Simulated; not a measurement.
# 1T-ZnBrI bilayer (like faces together) in a perpendicular field, part 2 of 4

Wanted: the out-of-plane response of the 1T-ZnBrI bilayer (like faces together). A positive field points along +c.

Plane-wave DFT, r2SCAN-D4, built-in PAW.

So far. Step 2 (Relaxing the slab): The lattice constant a goes from 3.707 to 3.912 Å.

## (3) Atoms held, field 0

A sawtooth potential applies the field, turning back in the middle of the vacuum. With the dipole correction the typed value is the field outside the slab. The induced dipole is small, so the SCF threshold is tight.

The cell differs from the one that the last finished run ended in (c 47.218 → 27.434 Å).

Contents of input.yaml:

```yaml
crystal:
  lattice:
    - [3.9122342188, 0.0, 0.0]
    - [-1.9561171094, 3.388094219, 0.0]
    - [0.0, 0.0, 27.4340797263]
  atoms:
    - { symbol: I, position: [0.6666666667, 0.3333333333, 0.3280591181] }
    - { symbol: Zn, position: [0.0, 0.0, 0.3883163462] }
    - { symbol: Br, position: [0.3333333333, 0.6666666667, 0.4402633081] }
    - { symbol: I, position: [0.0, 0.0, 0.6719408819] }
    - { symbol: Zn, position: [0.3333333333, 0.6666666667, 0.6116865815] }
    - { symbol: Br, position: [0.6666666667, 0.3333333333, 0.5597373119] }
kpoints:
  mp_grid: { grid: [18, 18, 1] }
  band_path:
    path: [[0, 0, 0], [0.5, 0, 0], [0.33333333, 0.33333333, 0], [0, 0, 0]]
    npoints: 16
hamiltonian:
  xc: r2scan
  dispersion: d4
scf:
  occupations: { method: fermi_dirac, width: 0.02585 }
  convergence: { dr2_threshold: 1.0e-10 }
efield:
  axis: 3
  dipole_correction: true
  ramp_position: 0.97
  ramp_width: 0.06
  amplitude: 0
output:
  dos: { projected: true, e_range: [-6, 5] }
  bader: true
  write_potential: true
  write_density: true
  volumetric_format: npy
  elf: true
```

Started as:

```
$ dft run input.yaml --threads 4 --pin off --max-ram 12288MiB --backend cpu --events-out ev --progress --plain --runs-dir out
```

Numbers of over 12 decimals in the logs are rounded to 6 here.

What it wrote:

```text
[...]
Crystal: 6 atoms, lattice volume = 363.639 Å³
Basis set: ecut = 500 eV, 9203 PW (Γ), exchange–correlation on 120×120×864 points (64 copies of the dense FFT grid, shifted against one another)
Bands: 44, of which v1, the nominal top of the filled ones, is band 36 counted from 1 (35 counted from 0)
Symmetry: 6 space group operations
[...]
k-points: 37 of 324 (time reversal used)
[...]
SCF iter   1: F=—  HF=-27298.091081 eV  |F-HF|=—  |Δ(HF+E_count)|=         —  Δρ=7.02e-3  dr2=1.03e-1  dr2_τ=8.90e-3  ethr=1.77e-3  p=-0.002 e·Å  D=-9.80e-4 V/Å  ΔV_dip=0.03 eV  dr2_dipole=1.35e-5  V_vac-E_F(+/−)=5.03/5.01 eV  ⟨swp⟩=14.1  Hψ=9824  notcnv=0  defer=11
efield: sawtooth ramp at fractional position 0.9700 (set: `efield.ramp_position`, or a place that a band, a saddle search or an elastic batch's reference lends), width 0.0600; the density the first Hamiltonian is built on has a dipole p = -0.002 e·Å; the dipole correction subtracts the counter field D = -9.80e-4 V/Å, which shifts the + side's vacuum level by +0.03 eV against the − side's; the planar-averaged density in the ramp window peaks in size at 1.2e-5 e/Å³
[...]
SCF iter   2: F=—  HF=-27298.099581 eV  |F-HF|=—  |Δ(HF+E_count)|=   8.50e-3  Δρ=1.16e-3  dr2=5.59e-3  dr2_τ=4.98e-4  ethr=1.44e-4  p=-0.001 e·Å  D=-2.91e-4 V/Å  ΔV_dip=0.01 eV  dr2_dipole=1.53e-6  V_vac-E_F(+/−)=4.97/4.96 eV  ⟨swp⟩=3.2  Hψ=3064  notcnv=0  defer=121
[...]
SCF iter  14: F=-27298.099268 eV  HF=-27298.099268 eV  |F-HF|=3.64e-11  |Δ(HF+E_count)|=  5.09e-11  Δρ=2.80e-8  dr2=2.01e-12  dr2_τ=2.24e-14  ethr=1.00e-12  p=0.000 e·Å  D=8.51e-5 V/Å  ΔV_dip=-0.00 eV  dr2_dipole=9.02e-15  V_vac-E_F(+/−)=4.87/4.87 eV  ⟨swp⟩=3.7  Hψ=3883  notcnv=0
SCF 1 converged in 14 iterations: F = -27298.099268 eV  dr2 = 2.01e-12
[...]
NSCF: frozen V_eff on 49 k-points
efield: sawtooth ramp at fractional position 0.9700 (kept from the solve that this one continues, or follows in the run), width 0.0600; the density the first Hamiltonian is built on has a dipole p = 0.000 e·Å; the dipole correction subtracts the counter field D = 8.51e-5 V/Å, which shifts the + side's vacuum level by -0.00 eV against the − side's; the planar-averaged density in the ramp window peaks in size at 6.0e-7 e/Å³
[...]
SCF converged after 14 iterations
[...]
Free energy (F): -27298.099268 eV
[...]
Internal energy: -27298.099268 eV  (E = F + TS)
E sigma→0 (E₀):  -27298.099268 eV
Fermi energy:    0.439446 eV
Dipole field:    D = 0.000085 V/Å  (p = 0.000171 e·Å, saw-weighted, corrected)
Work function:   Φ+ = 4.8657 eV   Φ− = 4.8680 eV
Levels:          The Fermi level and band energies are counted from a zero that moves with the ramp; work functions are not
[...]
--- Band table (eV; the first three rows and the last of 37) ---
  k-point 0: bands = [... 32 lower, -0.8462, -0.8462, -0.8435, -0.8435, 2.1981, 2.6904, 4.4514, 4.5191, ... 4 higher]
  k-point 1: bands = [... 32 lower, -1.0166, -1.0120, -0.8711, -0.8680, 2.3243, 2.7685, 4.6067, 4.6700, ... 4 higher]
  k-point 2: bands = [... 32 lower, -1.4469, -1.4208, -0.9408, -0.9347, 2.6134, 2.9257, 4.8928, 4.9114, ... 4 higher]
  k-point 36: bands = [... 32 lower, -2.3085, -2.2623, -1.8731, -1.8223, 2.5886, 2.6046, 5.7254, 5.7796, ... 4 higher]
--- Bader charges: 6 sites ---
  site symbol  charge [e]  shift [e]
     0      I     -0.4422     0.0018
     1     Zn      0.9943     0.0030
     2     Br     -0.5524     0.0012
     3      I     -0.4422     0.0018
     4     Zn      0.9946     0.0030
     5     Br     -0.5522     0.0012
  estimated error of the sums over rays = 3.1e-4 e
```

Elapsed: 68 s, on 4 threads of Intel Xeon Platinum 8375C at 2.90GHz (Ice Lake), shared host; peak memory 1.9 GiB.

Reading the cycles: dr2 is the Hartree energy of the density residual (eV), the measure of convergence; HF is the Harris–Foulkes estimate of the energy, which meets the free energy F at convergence.

Numbers from this step:

| Property | Result |
| --- | --- |
| dipole along the normal | 1.71e-4 e·Å |
| gap along the path | 2.543 eV |
| smallest direct gap along the path | 3.042 eV |
| ionisation energy, upper face | 6.149 eV |
| electron affinity, upper face | 3.606 eV |
| gap, the smaller of path and mesh | 2.543 eV |

Running mean over a fixed 2.7 Å (it still follows the layers) of the planar mean; the ramp of the sawtooth is left out. Electron's electrostatic potential energy less the Fermi level against z:

```
z (Å)  electron's electrostatic potential energy less the Fermi level (eV)
  3.5                                                                 4.87
  4.0                                                                 4.87
  4.5                                                                 4.87
  5.0                                                                 4.87
  5.5                                                                 4.86
  6.0                                                                 4.82
  6.5                                                                 4.64
  7.0                                                                 3.88
  7.5                                                                 2.56
  8.0                                                                 1.21
  8.5                                                               -0.292
  9.0                                                                -1.77
  9.5                                                                -3.16
 10.0                                                                -3.65
 10.5                                                                -4.34
 11.0                                                                -5.32
 11.5                                                                -5.29
 12.0                                                                -3.78
 12.5                                                                -2.00
 13.0                                                               -0.308
 13.5                                                                 1.42
 14.0                                                                 1.27
 14.5                                                               -0.560
 15.0                                                                -2.21
 15.5                                                                -4.02
 16.0                                                                -5.41
 16.5                                                                -5.23
 17.0                                                                -4.21
 17.5                                                                -3.62
 18.0                                                                -3.03
 18.5                                                                -1.57
 19.0                                                               -0.100
 19.5                                                                 1.40
 20.0                                                                 2.73
 20.5                                                                 4.03
 21.0                                                                 4.68
 21.5                                                                 4.83
 22.0                                                                 4.86
 22.5                                                                 4.86
 23.0                                                                 4.87
 23.5                                                                 4.87
 24.0                                                                 4.87
```

The density of states has structure finer than the step of the table below, so its rows give means over 0.25 eV, whole bins alone (the curve runs from -6 to 3.24 eV). Peaks (eV: height): -5.590: 7.73, -3.520: 10.4, -2.750: 9.00, -2.390: 24.6, -2.280: 17.7, -2.200: 15.8, 2.130: 9.69.

Table of density of states by energy, zero at the Fermi level of the run, which the smearing sets inside the gap; means over each step:

energy (eV), density of states (states/eV a cell) and a bar:
```
    -5.75        3.4 ##########
    -5.50        3.5 ##########
    -5.25        2.3 #######
    -5.00        4.2 ############
    -4.75        3.4 ##########
    -4.50        3.1 #########
    -4.25        3.5 ##########
    -4.00        4.5 #############
    -3.75        7.5 ######################
    -3.50        7.5 ######################
    -3.25        4.5 #############
    -3.00        3.5 ##########
    -2.75        5.4 ################
    -2.50       10.1 ##############################
    -2.25       10.1 ##############################
    -2.00        5.3 ################
    -1.75        3.4 ##########
    -1.50        2.3 #######
    -1.25        0.7 ##
    -1.00        0.0 
    -0.75        0.0 
    -0.50        0.0 
    -0.25        0.0 
     0.00        0.0 
     0.25        0.0 
     0.50        0.0 
     0.75        0.0 
     1.00        0.0 
     1.25        0.3 #
     1.50        1.6 #####
     1.75        2.2 #######
     2.00        4.0 ############
     2.25        4.7 ##############
     2.50        3.6 ###########
     2.75        0.0
```

Projected DOS per atom over height of the atomic layer and energy from the Fermi level. Layers: I Zn Br Br Zn I from below.

Values in states/eV, 22 rows by 6 columns, each cell a mean:
```
0.00 0.00 0.00 0.00 0.00 0.00
0.16 0.41 0.14 0.14 0.41 0.16
0.44 1.20 0.37 0.37 1.19 0.44
0.23 0.67 0.19 0.19 0.66 0.22
0.08 0.25 0.07 0.07 0.27 0.08
0.00 0.00 0.00 0.00 0.00 0.00
0.00 0.00 0.00 0.00 0.00 0.00
0.00 0.00 0.00 0.00 0.00 0.00
0.00 0.00 0.00 0.00 0.00 0.00
0.00 0.00 0.00 0.00 0.00 0.00
0.17 0.00 0.00 0.00 0.00 0.16
1.15 0.03 0.11 0.11 0.03 1.15
2.02 0.09 0.66 0.70 0.09 2.11
2.97 0.15 1.79 1.69 0.15 2.83
0.89 0.06 1.26 1.31 0.06 0.94
0.75 0.05 1.58 1.55 0.05 0.77
1.25 0.07 2.29 2.32 0.07 1.26
0.68 0.05 1.25 1.23 0.05 0.65
0.54 0.05 0.83 0.86 0.05 0.54
0.92 0.05 1.11 1.08 0.05 0.90
0.50 0.21 0.55 0.56 0.21 0.53
0.58 0.61 0.84 0.84 0.60 0.58
```
Columns: height of the atomic layer (Å) from 9 to 18.4 (not evenly spaced); rows upwards: energy from the Fermi level (eV) from -5.96 to 3.22.

Electronic bands along the path, in eV, zero at the Fermi level of the run, which the smearing sets inside the gap:

```
  point  band 33  band 34  band 35  band 36  band 37  band 38  band 39  band 40
      Γ    -1.29    -1.29    -1.28    -1.28     1.76     2.25     4.01     4.08
halfway    -2.62    -2.28    -1.65    -1.63     2.26     2.34     4.39     4.66
      M    -2.40    -2.27    -1.95    -1.89     1.26     1.39     4.45     4.59
halfway    -2.57    -2.46    -2.29    -2.24     1.84     1.91     5.30     5.52
      K    -2.75    -2.70    -2.31    -2.26     2.15     2.17     5.29     5.34
halfway    -2.51    -2.47    -2.11    -1.91     2.43     2.51     5.02     5.12
      Γ    -1.29    -1.29    -1.28    -1.28     1.76     2.25     4.01     4.08
```

ELF in the ca plane at fractional y = 0.000, with atoms of Zn and I within 0.2 Å of it. It is the smooth field of the valence electrons, not physical close to the nuclei.

Ten even steps from '0' (0.00) to '9' (0.81), each cell a mean:
```
00000000000000001110001110000000000004775236
00000000000001233211111121100001111002787668
00000000000135677641112466410014565311478889
00000000001368988863125888730037898521135666
00000000002579988873126899840048999621111110
00000000002478988873126899840038999521123332
00000000001257888852113687630026787411258888
00000000000013455421111243210002333112688778
00000000000000011111001110000000000003776447
00000000000000001110001100000000000004774335
```
Columns run along c (16.0 Å, from fractional 0.12 to 0.71 of the cell), rows up along a (3.9 Å). Atoms in or near the plane, at fractional coordinates: Zn at (0.39, 0.00), I at (0.67, 0.00).

Valence density in the ca plane at fractional y = 0.000, with atoms of Zn and I within 0.2 Å of it. It is the smooth field of the valence electrons, not physical close to the nuclei.

Ten steps, logarithmic in the rise over the least value, from '0' (0 e/Å³) to '9' (32 e/Å³), each cell a mean:
```
13786200000000000000012677521000000000000000
01232100000000000000012344210000000000000000
11111000000000000000001122100000000000000000
10000111100000011110000010000000000000000000
10000111100000111111000000000000000000000000
10000111100000011111000000000000000000000000
10000011000000001100001111100000000000000000
01111100000000000000011222210000000000000000
12564100000000000000012466421000000000000000
13897200000000000000013688521000000000000000
```
Columns run along c (16.0 Å, from fractional 0.35 to 0.93 of the cell), rows up along a (3.9 Å). Atoms in or near the plane, at fractional coordinates: Zn at (0.39, 0.00), I at (0.67, 0.00).

Electrostatic potential energy in the ca plane at fractional y = 0.000, with atoms of Zn and I within 0.2 Å of it. With pseudopotentials it is smooth inside the atoms' cores, unlike the true potential.

Ten even steps from '0' (-22 eV) to '9' (5 eV), each cell a mean:
```
99999999999999999999982000058999999999999984
99999999999999999999986200378999999999999986
99999999999999999998888766788999999999988888
99999999999999999987778888888899999988888788
99999999999999999876568899887889999987777778
99999999999999999876678899887889999987787778
99999999999999999988788888888899999998888888
99999999999999999999887533688999999999999887
99999999999999999999984000168999999999999985
99999999999999999999972000058999999999999983
```
Columns run along c (16.0 Å, from fractional 0.07 to 0.65 of the cell; values clipped at the 3rd and 97th percentile), rows up along a (3.9 Å). Atoms in or near the plane, at fractional coordinates: Zn at (0.39, 0.00).

The gap is 2.54 eV, with the valence edge 6.15 eV and the conduction edge 3.61 eV under the upper vacuum level. Spin-orbit coupling, left out in this run, matters for the bands of elements this heavy.

## (4) Single point, field 0.1 V/Å

input.yaml: that of step 3 with these lines changed.

```diff
@@ -26,8 +26,6 @@
   dipole_correction: true
-  ramp_position: 0.97
-  ramp_width: 0.06
-  amplitude: 0
+  ramp_position: 0.9668
+  ramp_width: 0.0663
+  amplitude: 0.1
 output:
-  dos: { projected: true, e_range: [-6, 5] }
-  bader: true
   write_potential: true
@@ -35,2 +33 @@
   volumetric_format: npy
-  elf: true
```

What it wrote:

```text
[...]
Crystal: 6 atoms, lattice volume = 363.639 Å³
Basis set: ecut = 500 eV, 9203 PW (Γ), exchange–correlation on 120×120×864 points (64 copies of the dense FFT grid, shifted against one another)
Bands: 44, of which v1, the nominal top of the filled ones, is band 36 counted from 1 (35 counted from 0)
Symmetry: 6 space group operations
[...]
k-point 0: bands = [... 32 lower, -0.9537, -0.9537, -0.7366, -0.7366, 2.1813, 2.7055, 4.3749, 4.5911, ... 4 higher]
  k-point 1: bands = [... 32 lower, -1.1223, -0.9780, -0.9066, -0.7616, 2.3059, 2.7852, 4.5276, 4.7427, ... 4 higher]
  k-point 2: bands = [... 32 lower, -1.5378, -1.3288, -1.0453, -0.8307, 2.5884, 2.9492, 4.7905, 4.9926, ... 4 higher]
  k-point 36: bands = [... 32 lower, -2.3447, -2.2495, -1.9011, -1.7698, 2.4948, 2.6980, 5.6718, 5.8161, ... 4 higher]
[key lines of the parts left out:]
SCF converged after 14 iterations
Free energy (F): -27298.102836 eV
Fermi energy:    0.464402 eV
Dipole field:    D = 0.035427 V/Å  (p = 0.071194 e·Å, saw-weighted, corrected)
```

Run time: 65 s. Hardware: 4 threads; peak memory 1.8 GiB; 4.2 min of CPU time.

The dipole is 0.0712 e·Å, and the gap 2.396 eV.

## (5) Single point, field -0.1 V/Å

input.yaml: that of step 4 with these lines changed.

```diff
@@ -28,3 +28,3 @@
   ramp_width: 0.0663
-  amplitude: 0.1
+  amplitude: -0.1
 output:
```

What it wrote:

```text
[...]
Crystal: 6 atoms, lattice volume = 363.639 Å³
Basis set: ecut = 500 eV, 9203 PW (Γ), exchange–correlation on 120×120×864 points (64 copies of the dense FFT grid, shifted against one another)
Bands: 44, of which v1, the nominal top of the filled ones, is band 36 counted from 1 (35 counted from 0)
Symmetry: 6 space group operations
[...]
k-point 0: bands = [... 32 lower, -0.9565, -0.9565, -0.7341, -0.7341, 2.1825, 2.7042, 4.3723, 4.5938, ... 4 higher]
  k-point 1: bands = [... 32 lower, -1.1251, -0.9808, -0.9042, -0.7591, 2.3071, 2.7839, 4.5253, 4.7452, ... 4 higher]
  k-point 2: bands = [... 32 lower, -1.5407, -1.3264, -1.0481, -0.8282, 2.5899, 2.9474, 4.7890, 4.9871, ... 4 higher]
  k-point 36: bands = [... 32 lower, -2.3800, -2.1798, -1.9769, -1.7313, 2.5103, 2.6815, 5.6273, 5.8851, ... 4 higher]
[key lines of the parts left out:]
SCF converged after 14 iterations
Free energy (F): -27298.102802 eV
Fermi energy:    0.456460 eV
Dipole field:    D = -0.035254 V/Å  (p = -0.070847 e·Å, saw-weighted, corrected)
```

Wall time 55 s (4 threads); peak memory 1.9 GiB; 3.5 min of CPU time.

The dipole is -0.0708 e·Å, and the gap 2.375 eV.

## (6) Single point, field 0.5 V/Å

input.yaml: that of step 5 with these lines changed.

```diff
@@ -26,5 +26,5 @@
   dipole_correction: true
-  ramp_position: 0.9668
-  ramp_width: 0.0663
-  amplitude: -0.1
+  ramp_position: 0.9073
+  ramp_width: 0.1854
+  amplitude: 0.5
 output:
```

What it wrote:

```text
[...]
Crystal: 6 atoms, lattice volume = 363.639 Å³
Basis set: ecut = 500 eV, 9203 PW (Γ), exchange–correlation on 120×120×864 points (64 copies of the dense FFT grid, shifted against one another)
Bands: 44, of which v1, the nominal top of the filled ones, is band 36 counted from 1 (35 counted from 0)
Symmetry: 6 space group operations
[...]
k-point 0: bands = [... 32 lower, -1.3994, -1.3994, -0.3079, -0.3079, 1.9113, 2.9244, 3.2520, 3.9984, ... 4 higher]
  k-point 1: bands = [... 32 lower, -1.5604, -1.4221, -0.4803, -0.3341, 2.0237, 3.0160, 3.2910, 4.1519, ... 4 higher]
  k-point 2: bands = [... 32 lower, -1.6846, -1.4848, -0.9114, -0.4066, 2.2718, 3.2177, 3.3967, 4.4284, ... 4 higher]
  k-point 36: bands = [... 32 lower, -2.6653, -2.4150, -1.8196, -1.3637, 2.1119, 3.0597, 5.2183, 5.9710, ... 4 higher]
[key lines of the parts left out:]
SCF converged after 19 iterations
Free energy (F): -27298.188196 eV
Fermi energy:    0.496455 eV
Dipole field:    D = 0.177051 V/Å  (p = 0.355801 e·Å, saw-weighted, corrected)
```

Elapsed: 75 s, on 4 threads; peak memory 1.9 GiB; 4.8 min of CPU time.

The dipole is 0.356 e·Å, and the gap 1.604 eV.

## (7) Single point, field -0.3 V/Å

input.yaml: that of step 6 with these lines changed.

```diff
@@ -26,6 +26,8 @@
   dipole_correction: true
-  ramp_position: 0.9073
-  ramp_width: 0.1854
-  amplitude: 0.5
+  ramp_position: 0.9642
+  ramp_width: 0.0716
+  amplitude: -0.3
 output:
+  dos: { projected: true, e_range: [-6, 5] }
+  bader: true
   write_potential: true
@@ -33 +35,2 @@
   volumetric_format: npy
+  elf: true
```

What it wrote:

```text
[...]
Crystal: 6 atoms, lattice volume = 363.639 Å³
Basis set: ecut = 500 eV, 9203 PW (Γ), exchange–correlation on 120×120×864 points (64 copies of the dense FFT grid, shifted against one another)
Bands: 44, of which v1, the nominal top of the filled ones, is band 36 counted from 1 (35 counted from 0)
Symmetry: 6 space group operations
[...]
k-point 36: bands = [... 32 lower, -2.5352, -2.1850, -2.0145, -1.5378, 2.3195, 2.8647, 5.4166, 6.0894, ... 4 higher]
--- Bader charges: 6 sites ---
  site symbol  charge [e]  shift [e]
     0      I     -0.4275     0.0018
     1     Zn      0.9926     0.0030
     2     Br     -0.5619     0.0012
     3      I     -0.4566     0.0018
     4     Zn      0.9960     0.0030
     5     Br     -0.5425     0.0012
  estimated error of the sums over rays = 2.9e-4 e
[key lines of the parts left out:]
SCF converged after 14 iterations
Free energy (F): -27298.131180 eV
Fermi energy:    0.475377 eV
Dipole field:    D = -0.105971 V/Å  (p = -0.212958 e·Å, saw-weighted, corrected)
```

The job ended after 79 s (4 threads; peak memory 1.9 GiB; 5.1 min of CPU time).

The dipole is -0.213 e·Å, and the gap 1.979 eV.

[end of part 2 of 4]

[Logs are printed without paths, hosts, clocks, repeated set-up lines and the standing remarks that a program may print on its own settings, such as how far it seeks lower states.]

[Hosts, paths, dates, database ids (printed as entryN), source tags and the programs' standing remarks are cut or masked in the printed files.]

[Maps of the electrostatic potential energy from the program leave out the sawtooth potential of an applied field or a dipole correction, so their vacuum need not be flat; planar profiles and work functions include it.]

[The density of states shown here was stored with 400 of the rows of the run's finer table, so its peaks can read low, often by over a quarter, or be missed, and its means over a window can be off by a tenth or more.]
